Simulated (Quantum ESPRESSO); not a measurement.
**Sensitivity of a calculation on LiSmSe₂ (P4/mmm, 4 atoms in the cell) to its settings**

```
CELL_PARAMETERS angstrom
      4.16801     0.00000     0.00000
      0.00000     4.16801     0.00000
      0.00000     0.00000     5.68773
ATOMIC_POSITIONS crystal
  Li 0.00000 0.00000 0.00000
  Sm 0.50000 0.50000 0.50000
  Se 0.00000 0.00000 0.50000
  Se 0.50000 0.50000 0.00000
```
Moments meant for the start (each program seeds them in its own way; μB, in the order of the atoms Li Sm Se Se): 0.0 5.0 0.0 0.0.

Base run A: PBEsol, SSSP 1.1.2 efficiency (PBE) pseudopotentials (Quantum ESPRESSO), self-consistent single point.

Its settings: ecutwfc = 50 Ry; ecutrho = 400 Ry; occupations = smearing; smearing = fd; degauss = 0.0073499 Ry; nspin = 2; input_dft = pbesol; potentials = {Li: li_pbe_v1.4.uspp.F.UPF, Sm: Sm.GGA-PBE-paw-v1.0.UPF, Se: Se_pbe_v1.uspp.F.UPF}; K_POINTS = automatic 4 4 3 0 0 0; conv_thr = 1e-11 Ry; mixing_beta = 0.2.

The starting cell comes from a database of computed structures (which also holds hypothetical and non-ambient phases and stackings), without a prior relaxation at this level. With one magnetic atom in the cell only a parallel order is possible. With U or open f shells several self-consistent states can exist. The f electrons are in the valence without U or exact exchange, which can misplace them near the Fermi level. Spin-orbit terms, which matter for f shells, are left out. Without a gap this mesh is coarse (it stands for a supercell whose shortest vector is 17 Å).

ΔF is the free energy per atom less that of run A. 

Runs:
- B: conv_thr: 1e-11 Ry → 7.3e-07 Ry
- C: lattice scaled by 0.985; ecutwfc: 50 Ry → 30 Ry; ecutrho: 400 Ry → 240 Ry
- D: degauss: 0.0073499 Ry → 0.000734986 Ry
- E: mixing_ndim: default → 4
- F: tot_magnetization: default → 5
- G: diagonalization: default → rmm-paro

```tsv
run	ΔF (meV/atom)	pressure (GPa)	size of the net moment (μB/atom)
A	0.00	-1.68	1.25
B	0.00	-1.66	1.25
C	5.0	0.20	1.25
D	45.7	-1.99	1.25
E	0.00	-1.68	1.25
F	0.28	-1.69	1.25
G	0.00	-1.68	1.25
```

Run E against A: The free energy hardly moves (within 1 meV/atom), the pressure stays at -1.68 GPa and the size of the net moment stays at 1.25 μB/atom.

Run C against A: The free energy rises by 5.0 meV/atom, the pressure goes from -1.68 to 0.20 GPa and the size of the net moment stays at 1.25 μB/atom.

Run D against A: The free energy goes up by 45.7 meV/atom, the pressure goes from -1.68 to -1.99 GPa and the size of the net moment stays at 1.25 μB/atom.
